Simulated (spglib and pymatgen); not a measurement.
# LiNiO$_{2}$ structure problem

```
CELL_PARAMETERS angstrom
     -1.98245     1.98245     4.11850
      1.98245    -1.98245     4.11850
      1.98245     1.98245    -4.11850
ATOMIC_POSITIONS crystal
  Li 0.25000 0.75000 0.50000
  Li 0.50000 0.50000 0.00000
  Ni 0.00000 0.00000 0.00000
  Ni 0.75000 0.25000 0.50000
  O  0.77013 0.77013 0.00000
  O  0.52013 0.02013 0.50000
  O  0.97987 0.47987 0.50000
  O  0.22987 0.22987 0.00000
```

Problem. Write the same structure as an XYZ file.

Solution. 
```xyz
8
Lattice="-1.9825 1.9825 4.1185 1.9825 -1.9825 4.1185 1.9825 1.9825 -4.1185" Properties=species:S:1:pos:R:3 pbc="T T T"
Li     1.9825     0.0000     2.0593
Li     0.0000     0.0000     4.1185
Ni     0.0000     0.0000     0.0000
Ni     0.0000     1.9825     2.0593
O      0.0000     0.0000     6.3436
O      0.0000     1.9825     0.1658
O      0.0000     1.9825     3.9527
O      0.0000     0.0000     1.8934
```

Structure: Materials Project mp-770635, relaxed with DFT. By spglib and pymatgen, symprec 0.01 Å.
